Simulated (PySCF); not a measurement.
Gas-phase reaction: 2 OH + 3 BHF₂ = 2 BH₂F + HBO₂ + 2 F₂

Method: PySCF energies plus ideal-gas RRHO corrections (1 bar). † marks an energy on the PBE0/def2-TZVP geometry and frequencies; other levels use their own. 6-31G* has spherical d functions here. Open shells (unrestricted): OH (multiplicity 2, electronic degeneracy 4); the rest are closed-shell singlets. Spin-orbit splitting is ignored; it lowers the true energy and changes the entropy of OH. B3LYP is the form with VWN-RPA correlation. BH₂F: computed as isolated molecules; such fragments, hydroxides, amides, oligomers or adducts are transient or little studied in the gas. The harmonic model lacks anharmonicity and excited electronic states, which grow with temperature; levels with a mode under 35 cm⁻¹ are left out.

ΔH° and ΔS° at 298 K: B3LYP/6-31G* 928 kJ, -9 J/K; B3LYP/def2-TZVP† 955 kJ, -10 J/K; BLYP/def2-TZVP† 877 kJ, -10 J/K; HF/6-31G* 1250 kJ, -10 J/K; HF/def2-TZVP† 1277 kJ, -10 J/K.

**Question.** With the heat capacities included, give log10 K (1 bar) at 500, 800, 1200, 2000, 2500 K from B3LYP/6-31G*, B3LYP/def2-TZVP†, BLYP/def2-TZVP†, HF/6-31G*, HF/def2-TZVP†.

**Answer.** 
```json
[
 {"T (K)": "500", "B3LYP/6-31G*": "-97.4", "B3LYP/def2-TZVP†": "-100.3", "BLYP/def2-TZVP†": "-92.2", "HF/6-31G*": "-131.1", "HF/def2-TZVP†": "-134.0"},
 {"T (K)": "800", "B3LYP/6-31G*": "-61.1", "B3LYP/def2-TZVP†": "-63.0", "BLYP/def2-TZVP†": "-57.9", "HF/6-31G*": "-82.2", "HF/def2-TZVP†": "-84.0"},
 {"T (K)": "1200", "B3LYP/6-31G*": "-40.9", "B3LYP/def2-TZVP†": "-42.2", "BLYP/def2-TZVP†": "-38.8", "HF/6-31G*": "-55.0", "HF/def2-TZVP†": "-56.2"},
 {"T (K)": "2000", "B3LYP/6-31G*": "-24.8", "B3LYP/def2-TZVP†": "-25.6", "BLYP/def2-TZVP†": "-23.6", "HF/6-31G*": "-33.3", "HF/def2-TZVP†": "-34.0"},
 {"T (K)": "2500", "B3LYP/6-31G*": "-20.0", "B3LYP/def2-TZVP†": "-20.6", "BLYP/def2-TZVP†": "-19.0", "HF/6-31G*": "-26.8", "HF/def2-TZVP†": "-27.3"}
]
```
